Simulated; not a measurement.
# Calculated records

**Localised basis functions on (110) antiphase boundary in TiNi (600 atoms)**

The cell holds 600 atoms: 300 Ni and 300 Ti. Its edges and angles: a = 15.075 Å, b = 21.319 Å, c = 25.583 Å, α = 90.0°, β = 90.0°, γ = 90.0°. It derives from TiNi (CsCl-type). CsCl-type TiNi (a = 3.015 A); two domains of 3 periods along [110], Ni and Ti exchanged in the upper one; 5 x 5 in-plane cells; not relaxed, displaced by a Gaussian of 0.02 A. Regions: domain 1, 300 atoms (150 Ni and 150 Ti); domain 2, 300 atoms (150 Ti and 150 Ni). The structure's axis is c.

- method: Kohn-Sham DFT, PBE, PAW (set soft_2), plane waves (and 3 further levels or steps)
- program: unnamed code
- settings of one run: cutoff 420 eV, 1×1×1 k-mesh, Fermi-Dirac occupations, smearing width 0.1 eV, collinear spin, threads 32, repeats 1×1×1, starting moments on Ni, summing to 210 μB
- notes: One k-point samples the zone, so gaps and level spacings can miss the band edges. The program’s warnings: seeded moment not kept. 688 levels are partly filled, by over 2 % (at Γ alone), as in a metal. The geometry was built by rule, was displaced at random and isn’t relaxed at this level: its force components are 0.22 eV/Å r.m.s. The host structure and its lattice constant were typed by rule, without a check against the phase diagram. The Brillouin zone is sampled at Γ only, in a cell whose shortest periodic width is 15 Å, which is coarse for a cell with partly filled levels.
- free energy per atom: -4170.0296 eV/atom
- density: 6.456 g/cm³
- pressure: -0.2552 GPa
- r.m.s. force component: 0.2229 eV/Å
- wall time of the 10 DFT runs: 32 min

Against plane waves at 420 eV, the forces differ by 0.67 meV/Å (0.30 %) with support functions medium, and by 0.28 meV/Å in the closest run (support functions high). Differences between support functions and plane waves include what basis error the plane-wave run still has.

Wall times in the study that this comes from, which may hold more runs than are used here (TiNi, 600 atoms, k-mesh 1×1×1, cutoff 420 eV), all on 1 × NVIDIA GB200 with 32 threads of Arm Neoverse V2, shared host:

| run | level | runs | wall time |
| --- | --- | --- | --- |
| SCF and DOS | PBE, spin-polarised | 1 | 2.6 min |
| SCF | PBE, medium-accuracy support functions, spin-polarised | 7 | 2.3 to 5.7 min each |
| SCF | PBE, low-accuracy support functions, spin-polarised | 1 | 1.8 min |
| SCF | PBE, high-accuracy support functions, spin-polarised | 1 | 3.9 min |

[Hosts, paths, dates, database ids (printed as entryN), source tags and the programs' standing remarks are cut or masked in the printed files.]
